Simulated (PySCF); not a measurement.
Gas-phase reaction: 4 CH₃SiH₂ + C₄H₁₀ (isobutane) + H₂ → 4 (CH₃)₂SiH₂

Method: PySCF energies plus ideal-gas RRHO corrections (1 bar). † marks an energy on the PBE0/def2-TZVP geometry and frequencies; other levels use their own. MP2 freezes the core. Open shells (unrestricted): CH₃SiH₂ (multiplicity 2); the rest are closed-shell singlets. B3LYP is the form with VWN-RPA correlation. CH₃SiH₂: computed as isolated molecules; such fragments, hydroxides, amides, oligomers or adducts are transient or little studied in the gas. MP2 isn't extrapolated to the basis-set limit.

PBE/def2-SVP gives ΔH°(298 K) = -713 kJ.

What do MP2/def2-SVP†, ωB97M-V/def2-TZVP†, B3LYP/def2-TZVP† give?

MP2/def2-SVP†: -720 kJ; ωB97M-V/def2-TZVP†: -811 kJ; B3LYP/def2-TZVP†: -743 kJ. For scale, ΔH°(298 K) is -713 kJ at this level, -811 kJ at ωB97M-V/def2-TZVP†, and runs from -811 to -617 kJ over the 18 levels computed († marks an energy on the PBE0/def2-TZVP geometry).
